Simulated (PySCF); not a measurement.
SMILES C#CC[SiH2][GeH3] (C₃H₈GeSi), singlet (GFN2-xTB optimised geometry):

```
13

C      2.583     0.597     1.838
C      2.228    -0.184     1.001
C      1.739    -1.097     0.000
Si    -0.177    -1.097     0.000
Ge    -0.909     1.121     0.000
H      2.937     1.264     2.565
H      2.114    -0.785    -0.978
H      2.128    -2.097     0.199
H     -0.646    -1.809     1.194
H     -0.624    -1.837    -1.187
H     -0.001     2.097    -0.686
H     -1.120     1.732     1.351
H     -2.228     1.344    -0.683
```

Calculation: PySCF 2.14.0 with B3LYP/def2-TZVP.

Question: What are the frontier orbital energies and the dipole moment?

Answer: HOMO-2 -8.32 eV, HOMO-1 -7.66 eV, HOMO -7.33 eV, LUMO -0.27 eV, LUMO+1 0.14 eV; dipole moment 1.05 D.

On the same geometry PBE/def2-TZVP run with PySCF gives HOMO-2 -7.39 eV, HOMO-1 -6.67 eV, HOMO -6.38 eV, LUMO -0.88 eV, LUMO+1 -0.51 eV; dipole moment 1.01 D.

Meta-Löwdin charges at B3LYP/def2-TZVP: C1 -0.24, C2 -0.03, C3 -0.43, Si4 0.47, Ge5 0.11, H6 0.17, H7 0.14, H8 0.15, H9 -0.09, H10 -0.10, H11 -0.05, H12 -0.05, H13 -0.06.
